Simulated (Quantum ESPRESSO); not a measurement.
The steps of a band-structure calculation for RuO2 (P4_2/mnm, 6 atoms in the cell) with Quantum ESPRESSO.

Level of theory: PBE, GBRV 1.5 ultrasoft (PBE) pseudopotentials (plane waves; Quantum ESPRESSO).

Step 1 (scf):

```fortran
&control
    calculation = 'scf'
    prefix = 'run'
    outdir = './tmp/'
    pseudo_dir = './'
    tprnfor = .true.
    tstress = .true.
/
&system
    ibrav = 0
    celldm(1) = 8.3300828327
    nat = 6
    ntyp = 2
    ecutwfc = 40
    ecutrho = 320
    occupations = 'smearing'
    smearing = 'mp'
    degauss = 0.0036749
/
&electrons
    conv_thr = 1.0e-11
    mixing_beta = 0.7
/
ATOMIC_SPECIES
Ru   101.0700  ru_pbe_v1.2.uspp.F.UPF
O     15.9990  o_pbe_v1.2.uspp.F.UPF
CELL_PARAMETERS alat
   1.0000000000     0.0000000000     0.0000000000
   0.0000000000     1.0000000000     0.0000000000
   0.0000000000     0.0000000000     0.6941083326
ATOMIC_POSITIONS crystal
Ru    0.5000000000    0.5000000000    0.5000000000
Ru    0.0000000000    0.0000000000    0.0000000000
O     0.8054400000    0.1945600000    0.5000000000
O     0.1945600000    0.8054400000    0.5000000000
O     0.3054400000    0.3054400000    0.0000000000
O     0.6945600000    0.6945600000    0.0000000000
K_POINTS automatic
6 6 9  0 0 0
```

Step 2 (bands):

```fortran
&control
    calculation = 'bands'
    prefix = 'run'
    outdir = './tmp/'
    pseudo_dir = './'
    verbosity = 'high'
/
&system
    ibrav = 0
    celldm(1) = 8.3300828327
    nat = 6
    ntyp = 2
    ecutwfc = 40
    ecutrho = 320
    occupations = 'smearing'
    smearing = 'mp'
    degauss = 0.0036749
    nbnd = 37
/
&electrons
    conv_thr = 1.0e-11
    startingwfc = 'random'
    diago_thr_init = 1.0d-6
    diagonalization = 'cg'
/
ATOMIC_SPECIES
Ru   101.0700  ru_pbe_v1.2.uspp.F.UPF
O     15.9990  o_pbe_v1.2.uspp.F.UPF
CELL_PARAMETERS alat
   1.0000000000     0.0000000000     0.0000000000
   0.0000000000     1.0000000000     0.0000000000
   0.0000000000     0.0000000000     0.6941083326
ATOMIC_POSITIONS crystal
Ru    0.5000000000    0.5000000000    0.5000000000
Ru    0.0000000000    0.0000000000    0.0000000000
O     0.8054400000    0.1945600000    0.5000000000
O     0.1945600000    0.8054400000    0.5000000000
O     0.3054400000    0.3054400000    0.0000000000
O     0.6945600000    0.6945600000    0.0000000000
K_POINTS crystal_b
12
  0.00000000   0.00000000   0.00000000   7  ! G
  0.00000000   0.50000000   0.00000000   7  ! X
  0.50000000   0.50000000   0.00000000  10  ! M
  0.00000000   0.00000000   0.00000000  10  ! G
  0.00000000   0.00000000   0.50000000   7  ! Z
  0.00000000   0.50000000   0.50000000   7  ! R
  0.50000000   0.50000000   0.50000000  10  ! A
  0.00000000   0.00000000   0.50000000   1  ! Z
  0.00000000   0.50000000   0.00000000  10  ! X
  0.00000000   0.50000000   0.50000000   1  ! R
  0.50000000   0.50000000   0.00000000  10  ! M
  0.50000000   0.50000000   0.50000000   1  ! A
```

Step 3 (bands.x):

```fortran
&bands
    prefix = 'run'
    outdir = './tmp/'
    filband = 'bands.dat'
    lsym = .false.
/
```

Output of bands (abridged):

```
     Atomic positions and unit cell read from directory:
     ./tmp/run.save/

     Message from routine setup:
     using ibrav=0 with symmetry is DISCOURAGED, use correct ibrav instead
     G-vector sticks info
     --------------------
     sticks:   dense  smooth     PW     G-vecs:    dense   smooth      PW
     Sum        1765     885    277                38749    13779    2425

     bravais-lattice index     =            0
   [... lines left out ...]
     unit-cell volume          =     401.2132 (a.u.)^3
   [... lines left out ...]
   [... 78 lines left out ...]

     Dense  grid:    38749 G-vectors     FFT dimensions: (  48,  48,  36)

     Smooth grid:    13779 G-vectors     FFT dimensions: (  36,  36,  24)

     The potential is recalculated from file :
     ./tmp/run.save/charge-density

     negative rho (up, down):  1.576E-01 0.000E+00

     Band Structure Calculation
     CG style diagonalization

     ethr =  1.00E-06,  avg # of iterations = 25.2

     End of band structure calculation

          k = 0.0000 0.0000 0.0000 (  1735 PWs)   bands (ev):

   -59.3169 -59.3076 -29.6266 -29.6266 -29.1746 -29.1693 -29.1693 -29.1407
    -6.4038  -5.2989  -4.1533  -4.1533   5.2528   5.4415   6.4802   7.0016
     7.0016   9.7423   9.7854   9.7854  11.2817  11.7387  11.7387  12.2901
    12.6057  12.7574  12.8314  12.8314  13.3400  16.1173  16.1935  19.1548
    19.1548  20.6087  20.8182  24.0039  24.0039

          k = 0.0000 0.0714 0.0000 (  1723 PWs)   bands (ev):

   -59.3168 -59.3077 -29.6264 -29.6264 -29.1742 -29.1696 -29.1696 -29.1412
    -6.3825  -5.2920  -4.1832  -4.1683   5.2949   5.4901   6.5180   7.0065
     7.0095   9.7018   9.7211   9.7440  11.1819  11.5754  11.6441  12.2693
    12.6801  12.8588  12.8811  12.9299  13.4214  16.1480  16.1956  19.1225
    19.1306  20.6499  20.8049  24.0169  24.0502

   [... 79 blocks of this kind left out ...]
```

Output of bands.x (abridged):

```
     Reading xml data from directory:

     ./tmp/run.save/

     G-vector sticks info
     --------------------
     sticks:   dense  smooth     PW     G-vecs:    dense   smooth      PW
     Sum        1765     885    277                38749    13779    2425

     negative rho (up, down):  1.576E-01 0.000E+00
     Reading collected, re-writing distributed wavefunctions
     high-symmetry point:  0.0000 0.0000 0.0000   x coordinate   0.0000
     high-symmetry point:  0.0000 0.5000 0.0000   x coordinate   0.5000
     high-symmetry point:  0.5000 0.5000 0.0000   x coordinate   1.0000
     high-symmetry point:  0.0000 0.0000 0.0000   x coordinate   1.7071
     high-symmetry point:  0.0000 0.0000 0.7203   x coordinate   2.4275
     high-symmetry point:  0.0000 0.5000 0.7203   x coordinate   2.9275
     high-symmetry point:  0.5000 0.5000 0.7203   x coordinate   3.4275
     high-symmetry point:  0.0000 0.0000 0.7203   x coordinate   4.1346
     high-symmetry point:  0.0000 0.5000 0.0000   x coordinate   4.1346
     high-symmetry point:  0.0000 0.5000 0.7203   x coordinate   4.8549
     high-symmetry point:  0.5000 0.5000 0.0000   x coordinate   4.8549
     high-symmetry point:  0.5000 0.5000 0.7203   x coordinate   5.5753

     Plottable bands (eV) written to file bands.dat.gnu
     Bands written to file bands.dat

   JOB DONE.
```

The starting cell comes from a database of computed structures (which also holds hypothetical and non-ambient phases and stackings), without a prior relaxation at this level. Its lattice was rescaled by a random factor within 2.5 % of one. Spin polarisation is off.
